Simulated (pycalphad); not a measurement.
CALPHAD calculation (pycalphad, COST 507 light-alloy database (1999)), 1 atm. The database dates from 1999; later assessments differ in places, in temperatures and in the compounds included.

Molar enthalpy of Li-1.35Al (at.%) in equilibrium (SER reference):

```json
[
 {"T (°C)": "327", "H (kJ/mol)": "11.20", "phases": "LIQUID"},
 {"T (°C)": "307", "H (kJ/mol)": "10.61", "phases": "LIQUID"},
 {"T (°C)": "287", "H (kJ/mol)": "10.01", "phases": "LIQUID"},
 {"T (°C)": "267", "H (kJ/mol)": "9.42", "phases": "LIQUID"},
 {"T (°C)": "247", "H (kJ/mol)": "8.82", "phases": "LIQUID"},
 {"T (°C)": "227", "H (kJ/mol)": "8.22", "phases": "LIQUID"},
 {"T (°C)": "207", "H (kJ/mol)": "7.62", "phases": "LIQUID"},
 {"T (°C)": "197", "H (kJ/mol)": "7.32", "phases": "LIQUID"},
 {"T (°C)": "187", "H (kJ/mol)": "7.02", "phases": "LIQUID"},
 {"T (°C)": "167", "H (kJ/mol)": "3.19", "phases": "BCC_A2 + AL4LI9"},
 {"T (°C)": "157", "H (kJ/mol)": "2.90", "phases": "BCC_A2 + AL4LI9"},
 {"T (°C)": "147", "H (kJ/mol)": "2.61", "phases": "BCC_A2 + AL4LI9"},
 {"T (°C)": "127", "H (kJ/mol)": "2.04", "phases": "BCC_A2 + AL4LI9"},
 {"T (°C)": "107", "H (kJ/mol)": "1.49", "phases": "BCC_A2 + AL4LI9"},
 {"T (°C)": "87", "H (kJ/mol)": "0.96", "phases": "BCC_A2 + AL4LI9"},
 {"T (°C)": "67", "H (kJ/mol)": "0.44", "phases": "BCC_A2 + AL4LI9"},
 {"T (°C)": "47", "H (kJ/mol)": "-0.08", "phases": "BCC_A2 + AL4LI9"},
 {"T (°C)": "27", "H (kJ/mol)": "-0.58", "phases": "BCC_A2 + AL4LI9"}
]
```

Cooling from 187 °C to 167 °C, across the freezing range, releases 3.8 kJ/mol, or 530 J/g. The slope is 30 J/(mol K) in the liquid and 29 J/(mol K) just below the solidus, where it includes any heat of precipitation. Liquidus 186 °C, solidus 175 °C. Changes were sought between steps of 10 K, so a narrower field can be missed.

Database names, with the compositions (at.%) that they take in these runs: AL4LI9: Li 69 Al 31. BCC_A2 is bcc.
